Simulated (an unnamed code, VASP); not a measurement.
# AlSe: VASP beside the unnamed code, part 2 of 2

One calculation is typed for both programs; each brings its own data sets. How far apart do they land? Of the first pair: The structure shown is the start of the unnamed-code relaxation below; VASP solves that cell, so the two are compared at the walk's first step.

VASP 6.6.1 and the unnamed code.

So far: The structure; the unnamed code: relaxation, PBE with D3(BJ); VASP: single point, PBE with D3(BJ), start cell, pair 1.

## 3. VASP: single point, PBE with D3(BJ), start cell, pair 1 (continued)

Level of this step: PBE with D3(BJ); plane waves and PAW (Al, Se) (VASP).

Numbers of over 12 decimals in the logs are rounded to 6 here.

Parts of OUTCAR (step 3):

```text
ion  position               nearest neighbor table
   1  0.333  0.667  0.535-   3 2.47   3 2.47   3 2.47   2 2.58
   2  0.333  0.667  0.465-   4 2.47   4 2.47   4 2.47   1 2.58
   3  0.667  0.333  0.566-   1 2.47   1 2.47   1 2.47
   4  0.667  0.333  0.434-   2 2.47   2 2.47   2 2.47

  LATTYP: Found a hexagonal cell.
 ALAT       =     3.7800000000
 C/A-ratio  =     9.7883597884

 Subroutine GETGRP returns: Found 12 space group operations
 (whereof 12 operations were pure point group operations)

The static configuration has the point symmetry D_3h.

 Found      7 irreducible k-points:

   k-points           NKPTS =      7   k-points in BZ     NKDIM =      7   number of bands    NBANDS=     15

   dimension x,y,z NGX =    28 NGY =   28 NGZ =  250
   dimension x,y,z NGXF=    56 NGYF=   56 NGZF=  500

   ENCUT  =  400.0 eV  29.40 Ry    5.42 a.u.   6.16  6.16 60.34*2*pi/ulx,y,z

   NELECT =      18.0000    total number of electrons

 k-points in reciprocal lattice and weights: Automatic mesh
   0.00000000  0.00000000  0.00000000       0.028
   0.16666667 -0.00000000  0.00000000       0.167
   0.33333333  0.00000000  0.00000000       0.167
   0.50000000  0.00000000  0.00000000       0.083
   0.16666667  0.16666667  0.00000000       0.167
   0.33333333  0.16666667  0.00000000       0.333
   0.33333333  0.33333333  0.00000000       0.056

 dipolmoment           0.000000      0.000000     -0.000000 electrons x Angstroem

 average (electrostatic) potential at core
       1 -83.8008       2 -83.8008       3 -61.3965       4 -61.3965

 E-fermi :  -2.9274

 k-point     1 :       0.0000    0.0000    0.0000
  band No.  band energies     occupation
    ...
      5      -4.7645      2.00000
      6      -4.7645      2.00000
      7      -4.6944      2.00000
      8      -4.6944      2.00000
      9      -4.0785      2.00000
     10      -1.2051      0.00000
     11      -0.5143      0.00000
     12       1.0230      0.00000
     13       1.0230      0.00000
     14       1.3728      0.00000
    ...

 k-point     2 :       0.1667   -0.0000    0.0000
  band No.  band energies     occupation
    ...
      5      -6.1628      2.00000
      6      -5.9684      2.00000
      7      -5.1091      2.00000
      8      -5.0174      2.00000
      9      -3.9291      2.00000
     10      -0.3500      0.00000
     11      -0.1736      0.00000
     12       1.0405      0.00000
     13       1.3765      0.00000
     14       1.3934      0.00000
    ...

 k-point     3 :       0.3333    0.0000    0.0000
  band No.  band energies     occupation
    ...
      5      -7.0984      2.00000
      6      -5.9433      2.00000
      7      -5.6558      2.00000
      8      -5.5396      2.00000
      9      -4.2306      2.00000
     10      -1.5906      0.00000
     11      -0.5500      0.00000
     12       0.6479      0.00000
     13       0.7369      0.00000
     14       1.4072      0.00000
    ...

 Edisp (eV)   -0.85137

  Total      -0.92419    -0.92419    -0.41726     0.00000     0.00000     0.00000
  in kB      -3.23412    -3.23412    -1.46015     0.00000     0.00000     0.00000
  external pressure =       -2.64 kB  Pullay stress =        0.00 kB

  energy-cutoff  :      400.00
  volume of cell :      457.84
      direct lattice vectors                 reciprocal lattice vectors
     3.780000000  0.000000000  0.000000000     0.264550265  0.152738168  0.000000000
    -1.890000000  3.273576000  0.000000000     0.000000000  0.305476335  0.000000000
     0.000000000  0.000000000 37.000000000     0.000000000  0.000000000  0.027027027

 POSITION                                       TOTAL-FORCE (eV/Angst)
 -----------------------------------------------------------------------------------
     -0.00000      2.18238     19.79000        -0.000000      0.000000     -0.044614
     -0.00000      2.18238     17.21000        -0.000000      0.000000      0.044614
      1.89000      1.09119     20.95000         0.000000     -0.000000     -0.057863
      1.89000      1.09119     16.05000         0.000000     -0.000000      0.057863
 -----------------------------------------------------------------------------------
    total drift:                               -0.000000      0.000000      0.000000

  FREE ENERGIE OF THE ION-ELECTRON SYSTEM (eV)
  ---------------------------------------------------
  free  energy   TOTEN  =       -18.2155495554 eV

  energy  without entropy=      -18.2155495554  energy(sigma->0) =      -18.21554956

 vacuum level on the upper side and lower side of the slab         1.900         1.900

 total charge
# of ion       s       p       d       tot
------------------------------------------
    1        0.414   0.344   0.000   0.758
    2        0.414   0.344   0.000   0.758
    3        1.456   2.415   0.027   3.898
    4        1.456   2.415   0.027   3.898
--------------------------------------------------
tot          3.741   5.519   0.054   9.314

[... 3 further parts left out ...]
```

## 4. Comparison

Known differences besides the potentials themselves: the unnamed code cuts the interaction across the vacuum, VASP repeats the sheet with a dipole correction (LDIPOL); the data sets hold 38 valence electrons in the unnamed code (on its default PAW (the set named soft_2) files) and 18 in VASP; the cutoff is 420 eV in the unnamed code and 400 eV in VASP. Total energies have different zeros and are not compared.

Forces (eV/Å; atoms numbered as in POSCAR):

| atom | unnamed code x, y, z | VASP x, y, z |
| --- | --- | --- |
| Al1 | 0.000, 0.000, -0.040 | 0.000, 0.000, -0.045 |
| Al2 | 0.000, 0.000, 0.040 | 0.000, 0.000, 0.045 |
| Se3 | 0.000, 0.000, -0.062 | 0.000, 0.000, -0.058 |
| Se4 | 0.000, 0.000, 0.062 | 0.000, 0.000, 0.058 |

The forces differ by 2.8 meV/Å r.m.s., which is 9.2 % of the r.m.s. force of 0.030 eV/Å (both taken over all components). Where the cell holds vacuum, a pressure given here is an average over it and none of the material.

## 5. The unnamed code: relaxation, PBE with D3(BJ)

This run makes the geometry at which the two programs are then compared.

The structure compared here is the end of the unnamed-code relaxation.

This is the run of step 2 again, met here at its other cell.

## 6. VASP: single point, PBE with D3(BJ), relaxed cell, pair 2

The same cell, functional, mesh and smearing now go to VASP, with its own data sets.

Input file INCAR:

```
SYSTEM = AlSe
PREC = Accurate
ENCUT = 400
EDIFF = 1E-06
NELM = 120
ISMEAR = -1
SIGMA = 0.02
LREAL = .FALSE.
ALGO = Normal
GGA = PE
IVDW = 12
NBANDS = 15
LORBIT = 11
LWAVE = .FALSE.
LCHARG = .FALSE.
ISIF = 2
LDIPOL = .TRUE.
IDIPOL = 3
DIPOL = 0.5 0.5 0.5
LVHAR = .TRUE.
LASPH = .TRUE.
GGA_COMPAT = .FALSE.
EFERMI = MIDGAP
NELMDL = -8
KPAR = 2
```

Input file POSCAR:

```
AlSe
1.0
    3.7358781178      0.0000000000      0.0000000000
   -1.8679390589      3.2353653554      0.0000000000
    0.0000000000      0.0000000000     37.0000000000
Al Se
2 2
Direct
    0.3333333333      0.6666666667      0.5346546948
    0.3333333333      0.6666666667      0.4653453052
    0.6666666667      0.3333333333      0.5663524464
    0.6666666667      0.3333333333      0.4336475536
```

Input file KPOINTS:

```
Automatic mesh
0
Gamma
6 6 1
0 0 0
```

PAW data sets: Al and Se (PBE family, release 64).

On the command line:

```bash
$ mpirun -np 2 vasp_std
```

What it wrote:

```text
[... set-up lines as in an earlier step ...]
 entering main loop
       N       E                     dE             d eps       ncg     rms          rms(c)
DAV:   1     0.114493185393E+03    0.11449E+03   -0.44276E+03   210   0.639E+02
DAV:   2    -0.241245903314E+01   -0.11691E+03   -0.10621E+03   351   0.128E+02
DAV:   3    -0.171945393086E+02   -0.14782E+02   -0.14627E+02   273   0.576E+01
DAV:   4    -0.176488992321E+02   -0.45436E+00   -0.45365E+00   287   0.124E+01
[...]
DAV:  22    -0.173530478730E+02   -0.16943E-05   -0.31101E-08   231   0.845E-04    0.173E-04
DAV:  23    -0.173530509381E+02   -0.30651E-05   -0.87872E-08   203   0.762E-04    0.198E-04
DAV:  24    -0.173530514700E+02   -0.53190E-06   -0.11011E-08   231   0.335E-04
   1 F= -.18226112E+02 E0= -.18226112E+02  d E =0.000000E+00
```

OUTCAR, selected parts (step 6):

```text
 Edisp (eV)   -0.87306

  Total       0.00937     0.00937    -0.00787     0.00000     0.00000     0.00000
  in kB       0.03357     0.03357    -0.02819     0.00000     0.00000     0.00000
  external pressure =        0.01 kB  Pullay stress =        0.00 kB

 POSITION                                       TOTAL-FORCE (eV/Angst)
 -----------------------------------------------------------------------------------
     -0.00000      2.15691     19.78222        -0.000000     -0.000000     -0.005450
     -0.00000      2.15691     17.21778         0.000000      0.000000      0.005450
      1.86794      1.07846     20.95504         0.000000      0.000000      0.005099
      1.86794      1.07846     16.04496        -0.000000      0.000000     -0.005099
 -----------------------------------------------------------------------------------
    total drift:                                0.000000     -0.000000      0.000000

  FREE ENERGIE OF THE ION-ELECTRON SYSTEM (eV)
  ---------------------------------------------------
  free  energy   TOTEN  =       -18.2261118327 eV

  energy  without entropy=      -18.2261118327  energy(sigma->0) =      -18.22611183

[... 1 part as in an earlier step ...]

[... 2 further parts left out ...]
[key lines of the parts left out:]
E-fermi :  -2.9120
```

## 7. Side by side

What differs besides the data sets and the points named for the pairs above, as far as they apply: the data sets hold 38 valence electrons in the unnamed code (on its default PAW (the set named soft_2) files) and 18 in VASP. Total energies have different zeros and are not compared.

Compared:

| quantity | unnamed code | VASP | difference |
| --- | --- | --- | --- |
| gap on the k mesh (eV) | 2.056 | 2.054 | +0.002 |

The largest component of a force difference here is 5 meV/Å. A gap on the mesh is an upper bound, since the band edges may lie between its points. Where the cell holds vacuum, a pressure given here is an average over it and none of the material.

## 8. Outcome

* r.m.s. force difference (single point, PBE with D3(BJ), start cell, pair 1): 2.8 meV/Å
* difference in gap on the k mesh (single point, PBE with D3(BJ), relaxed cell, pair 2): 0.0020 eV

What this shows: The r.m.s. force difference is 2.8 meV/Å (single point, PBE with D3(BJ), start cell, pair 1), within the 12 meV/Å picked in this series as the mark of a large difference. The data sets hold unlike numbers of valence electrons (38 in the unnamed code and 18 in VASP), so part of the differences may come from the potentials. How closely two codes agree says nothing of how well the functional describes the real material.

[Lines on the potential files, build, host, timing and source positions are cut from VASP's logs without a mark.]

[Logs are printed without paths, hosts, clocks, repeated set-up lines and the standing remarks that a program may print on its own settings, such as how far it seeks lower states.]

[Hosts, paths, dates, database ids (printed as entryN), source tags and the programs' standing remarks are cut or masked in the printed files.]

[VASP runs that did not converge can be left out without a line of their own.]
